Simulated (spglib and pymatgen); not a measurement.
BaSr$_{3}$Ag$_{4}$: monoclinic, a = 6.4513 Å, b = 4.9200 Å, c = 8.3707 Å, α = 90.00°, β = 90.94°, γ = 90.00°.

Q: Give the spacings of the planes (2 3 -2) and (1 1 -1) and the angle between them.

A: d(2 3 -2) = 1.383 Å, d(1 1 -1) = 3.558 Å, angle between normals 11.2°; both lie in the zone [-1 0 -1].

Q: Compute d for (3 0 -1) and (310) and their interplanar angle.

A: d(3 0 -1) = 2.091 Å, d(310) = 1.970 Å, angle between normals 27.5°; both lie in the zone [1 -3 3].

Q: Give the spacings of the planes (032) and (231) and the angle between them.

A: d(032) = 1.527 Å, d(231) = 1.438 Å, angle between normals 28.1°; both lie in the zone [-3 4 -6].

The structure is the DFT-relaxed one (GGA, GGA+U or r2SCAN) of Materials Project entry mp-1227658. (spglib and pymatgen; tolerance 0.01 Å.)
